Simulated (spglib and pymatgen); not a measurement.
Simulated powder pattern, Fe Kα, λ = 1.93735 Å (kinematic, ideal powder, no thermal factors, no anomalous dispersion; the 14 strongest lines at most, above 1 %, up to 2θ = 90°):

| 2θ (°) | I/Imax (%) |
|---|---|
| 21.85 | 70 |
| 25.28 | 6.0 |
| 36.05 | 100 |
| 42.56 | 45 |
| 44.55 | 2.1 |
| 51.91 | 39 |
| 56.97 | 22 |
| 58.59 | 2.8 |
| 64.83 | 40 |
| 69.30 | 15 |
| 76.48 | 25 |
| 80.68 | 15 |
| 82.07 | 1.4 |
| 87.58 | 20 |

Task: Pick the candidate that matches the pattern.
A) Cs2LiBiF6, Fm-3m (No. 225), a = b = c = 9.0843 Å, α = β = γ = 90.00°
B) Rb2LiSbF6, Fm-3m (No. 225), a = b = c = 8.7567 Å, α = β = γ = 90.00°
C) Rb2LiBiF6, Fm-3m (No. 225), a = b = c = 8.8532 Å, α = β = γ = 90.00°
D) Rb2LiAlF6, Fm-3m (No. 225), a = b = c = 8.2279 Å, α = β = γ = 90.00°

Result: C, Rb2LiBiF6, Fm-3m (No. 225), a = b = c = 8.8532 Å, α = β = γ = 90.00°

Other candidates: Rb2LiAlF6, DFT-relaxed, Materials Project mp-1113747; Cs2LiBiF6, DFT-relaxed, Materials Project mp-1110976; Rb2LiSbF6, DFT-relaxed, Materials Project mp-1110651.

Structure: Materials Project mp-1110656, relaxed with DFT. Analysis: spglib and pymatgen, 0.01 Å.
